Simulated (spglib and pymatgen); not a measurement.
Simulated powder pattern, Cu Kα, λ = 1.54184 Å (kinematic, ideal powder, no thermal factors, no anomalous dispersion; the 14 strongest lines at most, above 1 %, up to 2θ = 90°):

```json
[
 {"2θ (°)": "22.53", "I/Imax (%)": "5.4"},
 {"2θ (°)": "25.64", "I/Imax (%)": "16"},
 {"2θ (°)": "32.73", "I/Imax (%)": "4.5"},
 {"2θ (°)": "40.10", "I/Imax (%)": "100"},
 {"2θ (°)": "41.50", "I/Imax (%)": "4.8"},
 {"2θ (°)": "45.99", "I/Imax (%)": "17"},
 {"2θ (°)": "46.96", "I/Imax (%)": "32"},
 {"2θ (°)": "54.27", "I/Imax (%)": "4.6"},
 {"2θ (°)": "64.44", "I/Imax (%)": "2.8"},
 {"2θ (°)": "67.83", "I/Imax (%)": "22"},
 {"2θ (°)": "68.60", "I/Imax (%)": "10"},
 {"2θ (°)": "81.11", "I/Imax (%)": "13"},
 {"2θ (°)": "82.54", "I/Imax (%)": "26"},
 {"2θ (°)": "86.57", "I/Imax (%)": "12"}
]
```

Pick the candidate that matches the pattern.
A) VPt3, Pm-3m (No. 221), a = b = c = 3.9012 Å, α = β = γ = 90.00°
B) V3Ge, Pm-3n (No. 223), a = b = c = 4.7402 Å, α = β = γ = 90.00°
C) V3Si, Pm-3n (No. 223), a = b = c = 4.6837 Å, α = β = γ = 90.00°
D) VPt3, I4/mmm (No. 139), a = b = 3.8695 Å, c = 7.8941 Å, α = β = γ = 90.00°

D, VPt3, I4/mmm (No. 139), a = b = 3.8695 Å, c = 7.8941 Å, α = β = γ = 90.00°

Other candidates: V3Ge, DFT-relaxed, Materials Project mp-1221; V3Si, DFT-relaxed, Materials Project mp-2567; VPt3, DFT-relaxed, Materials Project mp-372.

Coordinates from mp-2705 of the Materials Project (computed, not measured). Analysis: spglib and pymatgen, 0.01 Å.
